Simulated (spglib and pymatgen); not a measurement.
```cif
data_Ca3Mg
_chemical_formula_sum 'Ca3 Mg1'
_space_group_name_H-M_alt 'Pm-3m'
_space_group_IT_number 221
_space_group_name_Hall '-P 4 2 3'
_cell_length_a 5.28881
_cell_length_b 5.28881
_cell_length_c 5.28881
_cell_angle_alpha 90.000
_cell_angle_beta 90.000
_cell_angle_gamma 90.000
loop_
_atom_site_label
_atom_site_type_symbol
_atom_site_symmetry_multiplicity
_atom_site_Wyckoff_symbol
_atom_site_fract_x
_atom_site_fract_y
_atom_site_fract_z
_atom_site_occupancy
Ca1 Ca 3 c 0.00000 0.50000 0.50000 1
Mg1 Mg 1 a 0.00000 0.00000 0.00000 1
```

Q: Do the factor-group analysis of the Γ-point phonons.

A: Point group m-3m, 4 atoms in the primitive cell, 12 modes. Γ = 3T1u + T2u. Acoustic: T1u. IR active: 2T1u. Raman active: none. Silent: T2u. (Labels as in phonopy's character tables, standard setting.)

The structure is the DFT-relaxed one (GGA, GGA+U or r2SCAN) of Materials Project entry mp-1094857. Worked out with spglib and pymatgen to 0.01 Å.
